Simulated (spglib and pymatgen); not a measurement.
Space group Imm2 (No. 44); a = 4.0111 Å, b = 4.3379 Å, c = 18.1232 Å, α = 90.00°, β = 90.00°, γ = 90.00°

```csv
atom,site,symmetry,x,y,z
Pr,2a,mm2,0.0000,0.0000,0.9995
Pr,2b,mm2,0.5000,0.0000,0.1849
Pr,2b,mm2,0.0000,0.5000,0.3184
Si,2b,mm2,0.5000,0.0000,0.3668
Si,2b,mm2,0.0000,0.5000,0.1385
Si,2a,mm2,0.0000,0.0000,0.5585
Ni,2a,mm2,0.0000,0.0000,0.4333
```

Problem. Decompose the zone-centre vibrations into irreducible representations and say which are IR or Raman active.

Solution. Point group mm2, 7 atoms in the primitive cell, 21 modes. Γ = 7A1 + 7B1 + 7B2. Acoustic: A1 + B1 + B2. IR active: 6A1 + 6B1 + 6B2. Raman active: 6A1 + 6B1 + 6B2. Silent: none. (Labels as in phonopy's character tables, standard setting.)

Structure: Materials Project mp-1219833, relaxed with DFT. Worked out with spglib and pymatgen to 0.01 Å.
